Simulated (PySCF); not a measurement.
Gas-phase reaction: B2O + 3 HF ⇌ BF2OH + BH2F

Computed with PySCF (xtb for GFN2) and rigid-rotor harmonic-oscillator thermochemistry at 1 bar. S°(298 K) at PBE0/def2-TZVP differs from the NASA 1993 table for B2O (+19 J/mol/K); whether the harmonic model or the table's entry is off was not settled. † marks an energy on the PBE0/def2-TZVP geometry and frequencies; other levels use their own. MP2 and CCSD(T) freeze the core. 6-31G* has spherical d functions here. All species are closed-shell singlets. B3LYP is the form with VWN-RPA correlation. BF2OH, BH2F: computed as isolated molecules; such fragments, hydroxides, amides, oligomers or adducts are transient or little studied in the gas. MP2 isn't extrapolated to the basis-set limit; its ΔH°(298 K) is -861.9 kJ in def2-SVP and -795.8 kJ in def2-TZVPP. CCSD(T) isn't extrapolated to the basis-set limit; its ΔH°(298 K) is -812.0 kJ in def2-SVP and -755.9 kJ in def2-TZVPP. The harmonic model lacks anharmonicity and excited electronic states, which grow with temperature; levels with a mode under 35 cm⁻¹ are left out. Strong static correlation: B2O. Internal rotation in BF2OH is treated as a harmonic vibration of one conformer, which makes the entropy rough. Soft modes under 120 cm⁻¹ make the harmonic entropy rough for B2O.

```json
[
 {"level": "B3LYP/6-31G*", "ΔE electronic, kJ": "-963", "ΔH°(298 K), kJ": "-941", "ΔS°(298 K), J/K": "-261", "ΔG°(1800 K), kJ": "-450"},
 {"level": "CCSD(T)/def2-TZVPP†", "ΔE electronic, kJ": "-773", "ΔH°(298 K), kJ": "-756", "ΔS°(298 K), J/K": "-273", "ΔG°(1800 K), kJ": "-244"},
 {"level": "GFN2-xTB", "ΔE electronic, kJ": "-954", "ΔH°(298 K), kJ": "-940", "ΔS°(298 K), J/K": "-249", "ΔG°(1800 K), kJ": "-480"},
 {"level": "HF/6-31G*", "ΔE electronic, kJ": "-889", "ΔH°(298 K), kJ": "-868", "ΔS°(298 K), J/K": "-261", "ΔG°(1800 K), kJ": "-373"},
 {"level": "MP2/def2-SVP†", "ΔE electronic, kJ": "-879", "ΔH°(298 K), kJ": "-862", "ΔS°(298 K), J/K": "-273", "ΔG°(1800 K), kJ": "-350"},
 {"level": "PBE/def2-SVP", "ΔE electronic, kJ": "-926", "ΔH°(298 K), kJ": "-909", "ΔS°(298 K), J/K": "-255", "ΔG°(1800 K), kJ": "-431"},
 {"level": "PBE0/def2-QZVP†", "ΔE electronic, kJ": "-820", "ΔH°(298 K), kJ": "-803", "ΔS°(298 K), J/K": "-273", "ΔG°(1800 K), kJ": "-292"},
 {"level": "PBE0/def2-SVP†", "ΔE electronic, kJ": "-915", "ΔH°(298 K), kJ": "-898", "ΔS°(298 K), J/K": "-273", "ΔG°(1800 K), kJ": "-386"},
 {"level": "PBE0/def2-TZVP", "ΔE electronic, kJ": "-840", "ΔH°(298 K), kJ": "-823", "ΔS°(298 K), J/K": "-273", "ΔG°(1800 K), kJ": "-312"},
 {"level": "ωB97M-V/def2-TZVP†", "ΔE electronic, kJ": "-807", "ΔH°(298 K), kJ": "-790", "ΔS°(298 K), J/K": "-273", "ΔG°(1800 K), kJ": "-279"},
 {"level": "ωB97X-V/def2-TZVP†", "ΔE electronic, kJ": "-831", "ΔH°(298 K), kJ": "-813", "ΔS°(298 K), J/K": "-273", "ΔG°(1800 K), kJ": "-302"}
]
```
ΔH° is lowest at B3LYP/6-31G* and highest at CCSD(T)/def2-TZVPP†. No reference value is set beside these.
